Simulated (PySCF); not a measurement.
Gas-phase reaction: 2 ZrCl₃OH ⇌ ZrCl₄ + ZrO₂ + 2 H + 2 Cl

Computed with PySCF and rigid-rotor harmonic-oscillator thermochemistry at 1 bar. S°(298 K) at PBE0/def2-TZVP differs from the NASA 1993 table for ZrO₂ (-6 J/mol/K); whether the harmonic model or the table's entry is off was not settled. † marks an energy on the PBE0/def2-TZVP geometry and frequencies; other levels use their own. MP2 freezes the core. Open shells (unrestricted): H (multiplicity 2), Cl (multiplicity 2, electronic degeneracy 6); the rest are closed-shell singlets. Spin-orbit splitting is ignored; it lowers the true energy and changes the entropy of Cl. B3LYP is the form with VWN-RPA correlation. Zr: scalar-relativistic def2 core potential, no spin-orbit coupling. ZrCl₃OH: computed as isolated molecules; such fragments, hydroxides, amides, oligomers or adducts are transient or little studied in the gas. MP2 isn't extrapolated to the basis-set limit; its ΔH°(298 K) is 1446.2 kJ in def2-SVP and 1488.8 kJ in def2-TZVPP. The harmonic model lacks anharmonicity and excited electronic states, which grow with temperature; levels with a mode under 35 cm⁻¹ are left out. Soft modes under 120 cm⁻¹ make the harmonic entropy rough for ZrCl₃OH, ZrCl₄.

| level | ΔE electronic, kJ | ΔH°(298 K), kJ | ΔS°(298 K), J/K | ΔG°(2500 K), kJ |
|---|---|---|---|---|
| B3LYP/def2-TZVP† | 1555 | 1507 | 435 | 419 |
| M06-2X/def2-TZVP† | 1616 | 1568 | 435 | 480 |
| MP2/def2-TZVPP† | 1537 | 1489 | 435 | 401 |
| PBE/def2-SVP | 1561 | 1513 | 439 | 416 |
| PBE/def2-TZVP† | 1532 | 1483 | 435 | 395 |
| PBE0/def2-SVP† | 1599 | 1551 | 435 | 463 |
| PBE0/def2-TZVP | 1571 | 1523 | 435 | 435 |
| ωB97M-V/def2-TZVP† | 1618 | 1569 | 435 | 482 |
ΔH° is lowest at PBE/def2-TZVP† and highest at ωB97M-V/def2-TZVP†. No reference value is set beside these.
